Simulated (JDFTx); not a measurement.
An input for a modified build of JDFTx (HfAu2(101), linear PCM (GLSSA13), water, 1 M NaF; bohr, hartree) and the course of its log:

```
lattice \
  6.7004208173 -3.3502104087 0.0000000000 \
  0.0000000000 8.8878150138 0.0000000000 \
  0.0000000000 0.0000000000 42.7078104165
coords-type Lattice
ion Au 0.3318540337 0.6637080671 -0.0969772980 0
ion Au 0.0447105317 0.0894210631 -0.0483396990 0
ion Au 0.4739409712 0.9478819421 0.0483396990 0
ion Au 0.1867974692 0.3735949381 0.0969772980 0
ion Hf 0.6209087428 0.2418174854 -0.1379226195 0
ion Hf 0.7593257514 0.5186515026 0.0000000000 0
ion Hf 0.8977427600 0.7954855198 0.1379226195 0
ion-species pseudo/au_pbe_v1.upf
ion-species pseudo/hf_pbe_v1.upf
elec-cutoff 20 100
elec-ex-corr gga-PBE
coulomb-interaction Slab 001
coulomb-truncation-embed 0 0 0
kpoint-folding 6 6 1
elec-smearing Fermi 0.01
elec-n-bands 54
electronic-scf nIterations 100 energyDiffThreshold 1e-08
fluid LinearPCM
pcm-variant GLSSA13
fluid-solvent H2O
fluid-cation Na+ 1
fluid-anion F- 1
fluid-minimize nIterations 400 knormThreshold 1e-12
wavefunction read vac.wfns
elec-initial-eigenvals vac.eigenvals
dump-name f0.$VAR
dump End State Ecomponents EigStats BandEigs Forces ElecDensity IonicPositions Fillings Kpoints Dtot FluidDebug BoundCharge FluidDensity
```

```
[one cycle in 5 is shown, and the last three; fluid-solver lines are left out]
	FillingsUpdate:  mu: -0.124962940  nElectrons: 80.000000
SCF: Cycle:  0   F: -288.038550231973602   dF: +1.140e-03   |Residual|: 1.331e-02   |deigs|: 1.169e-04
	FillingsUpdate:  mu: -0.097342427  nElectrons: 80.000000
SCF: Cycle:  5   F: -288.046024467032680   dF: -1.203e-03   |Residual|: 5.538e-03   |deigs|: 4.720e-03
	FillingsUpdate:  mu: -0.051181766  nElectrons: 80.000000
SCF: Cycle: 10   F: -288.048730829283897   dF: -7.327e-04   |Residual|: 1.567e-02   |deigs|: 5.494e-04
	FillingsUpdate:  mu: -0.066578829  nElectrons: 80.000000
SCF: Cycle: 15   F: -288.055784105272039   dF: -6.707e-04   |Residual|: 5.707e-03   |deigs|: 1.125e-02
	FillingsUpdate:  mu: -0.066197484  nElectrons: 80.000000
SCF: Cycle: 20   F: -288.055120871158124   dF: -1.239e-03   |Residual|: 5.354e-03   |deigs|: 6.394e-03
	FillingsUpdate:  mu: -0.044858529  nElectrons: 80.000000
SCF: Cycle: 25   F: -288.047693443433332   dF: +1.355e-03   |Residual|: 1.440e-02   |deigs|: 3.480e-04
	FillingsUpdate:  mu: -0.043362907  nElectrons: 80.000000
SCF: Cycle: 30   F: -288.043339511596400   dF: -1.575e-03   |Residual|: 1.604e-02   |deigs|: 7.454e-04
	FillingsUpdate:  mu: -0.060314041  nElectrons: 80.000000
SCF: Cycle: 35   F: -288.057236348905178   dF: -8.114e-04   |Residual|: 3.592e-03   |deigs|: 4.791e-03
	FillingsUpdate:  mu: -0.052537976  nElectrons: 80.000000
SCF: Cycle: 40   F: -288.057712151671467   dF: -8.457e-05   |Residual|: 2.955e-03   |deigs|: 4.014e-03
	FillingsUpdate:  mu: -0.057404210  nElectrons: 80.000000
SCF: Cycle: 45   F: -288.057605929449437   dF: +3.196e-04   |Residual|: 2.777e-03   |deigs|: 2.361e-03
	FillingsUpdate:  mu: -0.058701253  nElectrons: 80.000000
SCF: Cycle: 50   F: -288.057416674935666   dF: -2.341e-05   |Residual|: 2.977e-03   |deigs|: 2.372e-04
	FillingsUpdate:  mu: -0.058625560  nElectrons: 80.000000
SCF: Cycle: 55   F: -288.057670423377999   dF: +1.626e-04   |Residual|: 1.746e-03   |deigs|: 1.500e-03
	FillingsUpdate:  mu: -0.055614963  nElectrons: 80.000000
SCF: Cycle: 60   F: -288.057978878965343   dF: -6.758e-05   |Residual|: 1.667e-03   |deigs|: 8.932e-04
	FillingsUpdate:  mu: -0.055891446  nElectrons: 80.000000
SCF: Cycle: 65   F: -288.058018851092243   dF: -3.840e-04   |Residual|: 1.433e-03   |deigs|: 8.752e-04
	FillingsUpdate:  mu: -0.057573503  nElectrons: 80.000000
SCF: Cycle: 70   F: -288.058026080215882   dF: -1.190e-04   |Residual|: 1.756e-03   |deigs|: 8.233e-04
	FillingsUpdate:  mu: -0.056113454  nElectrons: 80.000000
SCF: Cycle: 75   F: -288.057581282104877   dF: +6.977e-04   |Residual|: 2.034e-03   |deigs|: 1.449e-03
	FillingsUpdate:  mu: -0.054159223  nElectrons: 80.000000
SCF: Cycle: 80   F: -288.058485735966940   dF: -3.918e-04   |Residual|: 2.282e-03   |deigs|: 2.443e-03
	FillingsUpdate:  mu: -0.054092931  nElectrons: 80.000000
SCF: Cycle: 85   F: -288.057977925395278   dF: +4.005e-04   |Residual|: 2.450e-03   |deigs|: 2.491e-03
	FillingsUpdate:  mu: -0.056643993  nElectrons: 80.000000
SCF: Cycle: 90   F: -288.058452847320154   dF: +2.544e-04   |Residual|: 1.803e-03   |deigs|: 8.445e-04
	FillingsUpdate:  mu: -0.055129035  nElectrons: 80.000000
SCF: Cycle: 95   F: -288.058159885141663   dF: +2.369e-04   |Residual|: 1.957e-03   |deigs|: 1.938e-03
	FillingsUpdate:  mu: -0.053324653  nElectrons: 80.000000
SCF: Cycle: 97   F: -288.057825079918018   dF: +5.931e-05   |Residual|: 2.888e-03   |deigs|: 1.379e-03
	FillingsUpdate:  mu: -0.053313032  nElectrons: 80.000000
SCF: Cycle: 98   F: -288.057767925918881   dF: +5.715e-05   |Residual|: 2.902e-03   |deigs|: 8.280e-05
	FillingsUpdate:  mu: -0.052872631  nElectrons: 80.000000
SCF: Cycle: 99   F: -288.057681644567879   dF: +8.628e-05   |Residual|: 3.218e-03   |deigs|: 4.925e-04
SCF: None of the convergence criteria satisfied after 100 iterations.
IonicMinimize: Iter:   0  F: -288.057681644567879  |grad|_K:  0.000e+00
IonicMinimize: Converged (|grad|_K<1.000000e-04).
```

This run gave no converged result. The electronic loop ended without meeting its threshold, so the last energy, levels and forces aren't results.
